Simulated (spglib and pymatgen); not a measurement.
## LaSbO₄ in P2₁/c

Space group P2₁/c (No. 14); a = 5.4106 Å, b = 5.0861 Å, c = 13.6232 Å, α = γ = 90.00°, β = 109.26°

| atom | site | symmetry | x | y | z |
|---|---|---|---|---|---|
| La | 4e | 1 | 0.6548 | 0.3033 | 0.1637 |
| Sb | 4e | 1 | 0.0817 | 0.7515 | 0.0694 |
| O | 4e | 1 | 0.2438 | 0.4361 | 0.0266 |
| O | 4e | 1 | 0.0083 | 0.6025 | 0.1874 |
| O | 4e | 1 | 0.8642 | 0.0720 | 0.0559 |
| O | 4e | 1 | 0.5862 | 0.3762 | 0.3335 |

### Question
How many optical modes are there at Γ, of which symmetry, and which show in IR and Raman spectra?

### Answer
Point group 2/m, 24 atoms in the primitive cell, 72 modes. Γ = 18Ag + 18Bg + 18Au + 18Bu. Acoustic: Au + 2Bu. IR active: 17Au + 16Bu. Raman active: 18Ag + 18Bg. Silent: none. (Labels as in phonopy's character tables, standard setting.)

The structure is the DFT-relaxed one (GGA, GGA+U or r2SCAN) of Materials Project entry mp-1190427. Analysis: spglib and pymatgen, 0.01 Å.
